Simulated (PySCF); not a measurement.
Gas-phase reaction: 2 GeH4 + 2 F = 2 GeH3F + H2

Energies from PySCF (xtb for GFN2), thermal terms from the rigid-rotor harmonic-oscillator model, ideal gas at 1 bar. † marks an energy on the PBE0/def2-TZVP geometry and frequencies; other levels use their own. MP2 freezes the core. 6-31G* has spherical d functions here. Open shells (unrestricted): F (multiplicity 2, electronic degeneracy 6); the rest are closed-shell singlets. GFN2 has no spin-polarisation term. Spin-orbit splitting is ignored; it lowers the true energy and changes the entropy of F. B3LYP is the form with VWN-RPA correlation. Ge: all electrons, no relativistic terms. MP2 isn't extrapolated to the basis-set limit; its ΔH°(298 K) is -764.0 kJ in def2-SVP and -822.0 kJ in def2-TZVPP. The harmonic model lacks anharmonicity and excited electronic states, which grow with temperature; levels with a mode under 35 cm⁻¹ are left out.

```json
[
 {"level": "B3LYP/def2-TZVP†", "ΔE electronic, kJ": "-768", "ΔH°(298 K), kJ": "-766", "ΔS°(298 K), J/K": "-121", "ΔG°(600 K), kJ": "-693"},
 {"level": "BLYP/def2-TZVP†", "ΔE electronic, kJ": "-794", "ΔH°(298 K), kJ": "-792", "ΔS°(298 K), J/K": "-121", "ΔG°(600 K), kJ": "-720"},
 {"level": "GFN2-xTB", "ΔE electronic, kJ": "-771", "ΔH°(298 K), kJ": "-781", "ΔS°(298 K), J/K": "-113", "ΔG°(600 K), kJ": "-714"},
 {"level": "HF/6-31G*", "ΔE electronic, kJ": "-494", "ΔH°(298 K), kJ": "-491", "ΔS°(298 K), J/K": "-123", "ΔG°(600 K), kJ": "-418"},
 {"level": "HF/def2-TZVP†", "ΔE electronic, kJ": "-528", "ΔH°(298 K), kJ": "-527", "ΔS°(298 K), J/K": "-121", "ΔG°(600 K), kJ": "-454"},
 {"level": "M06-2X/def2-TZVP†", "ΔE electronic, kJ": "-818", "ΔH°(298 K), kJ": "-817", "ΔS°(298 K), J/K": "-121", "ΔG°(600 K), kJ": "-744"},
 {"level": "MP2/def2-SVP†", "ΔE electronic, kJ": "-766", "ΔH°(298 K), kJ": "-764", "ΔS°(298 K), J/K": "-121", "ΔG°(600 K), kJ": "-692"},
 {"level": "MP2/def2-TZVPP†", "ΔE electronic, kJ": "-824", "ΔH°(298 K), kJ": "-822", "ΔS°(298 K), J/K": "-121", "ΔG°(600 K), kJ": "-750"},
 {"level": "PBE0/def2-TZVP", "ΔE electronic, kJ": "-754", "ΔH°(298 K), kJ": "-752", "ΔS°(298 K), J/K": "-121", "ΔG°(600 K), kJ": "-679"},
 {"level": "LDA/def2-TZVP†", "ΔE electronic, kJ": "-917", "ΔH°(298 K), kJ": "-915", "ΔS°(298 K), J/K": "-121", "ΔG°(600 K), kJ": "-842"},
 {"level": "ωB97X-V/def2-TZVP†", "ΔE electronic, kJ": "-776", "ΔH°(298 K), kJ": "-774", "ΔS°(298 K), J/K": "-121", "ΔG°(600 K), kJ": "-702"}
]
```
ΔH° is lowest at LDA/def2-TZVP† and highest at HF/6-31G*. No reference value is set beside these.
